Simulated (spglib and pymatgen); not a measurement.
Total pair distribution g(r) of the ideal crystal, all pairs weighted alike, broadened by a Gaussian of σ = 0.08 Å:

```
r (Å) | g(r)
      1.1 |  0.00
      1.2 | # 0.04
      1.3 | ### 0.21
      1.4 | ### 0.23
      1.5 | # 0.05
      1.6 |  0.01
      1.7 | ## 0.13
      1.8 | ############ 1.06
      1.9 | ######################## 2.07
      2.0 | ############ 1.00
      2.1 | # 0.12
      2.2 |  0.02
      2.3 | ### 0.28
      2.4 | ############# 1.11
      2.5 | ################## 1.51
      2.6 | ###################### 1.92
      2.7 | ############################## 2.57
      2.8 | #################### 1.73
      2.9 | ################ 1.40
      3.0 | ################### 1.67
      3.1 | ############# 1.15
      3.2 | ##### 0.42
      3.3 | ### 0.27
      3.4 | ## 0.17
      3.5 | ### 0.24
      3.6 | ####### 0.58
      3.7 | ########## 0.88
      3.8 | ############### 1.24
      3.9 | ############ 1.07
      4.0 | ##### 0.43
      4.1 | ######## 0.69
      4.2 | ################### 1.66
      4.3 | ####################### 2.00
      4.4 | ############ 1.02
      4.5 | ####### 0.63
      4.6 | ############### 1.30
      4.7 | ################## 1.57
      4.8 | ############# 1.15
      4.9 | ############ 1.01
      5.0 | ############ 1.07
      5.1 | ############# 1.10
      5.2 | ######## 0.68
      5.3 | ###### 0.55
      5.4 | ######## 0.66
      5.5 | ###### 0.49
      5.6 | ######### 0.78
      5.7 | ################ 1.33
      5.8 | ############### 1.32
      5.9 | ############ 1.03
      6.0 | ############# 1.11
```

Q: Which structure gives this pair distribution?
(A) Tb4Ni13C4, Cmmm (No. 65), a = 11.7520 Å, b = 12.0191 Å, c = 3.8817 Å, α = β = γ = 90.00°
(B) TbAl3Ni2, P6/mmm (No. 191), a = b = 8.9790 Å, c = 4.0405 Å, α = β = 90.00°, γ = 120.00°
(C) Tb5Ge3C, P6₃/mcm (No. 193), a = b = 8.5458 Å, c = 6.4965 Å, α = β = 90.00°, γ = 120.00°
(D) Tb6GaNi2, Immm (No. 71), a = 9.3155 Å, b = 9.5709 Å, c = 10.0040 Å, α = β = γ = 90.00°

A: A, Tb4Ni13C4, Cmmm (No. 65), a = 11.7520 Å, b = 12.0191 Å, c = 3.8817 Å, α = β = γ = 90.00°

Other candidates: Tb6GaNi2, DFT-relaxed, Materials Project mp-1188114; TbAl3Ni2, DFT-relaxed, Materials Project mp-1208327; Tb5Ge3C, DFT-relaxed, Materials Project mp-1105792.

Coordinates from mp-1191040 of the Materials Project (computed, not measured). Worked out with spglib and pymatgen to 0.01 Å.
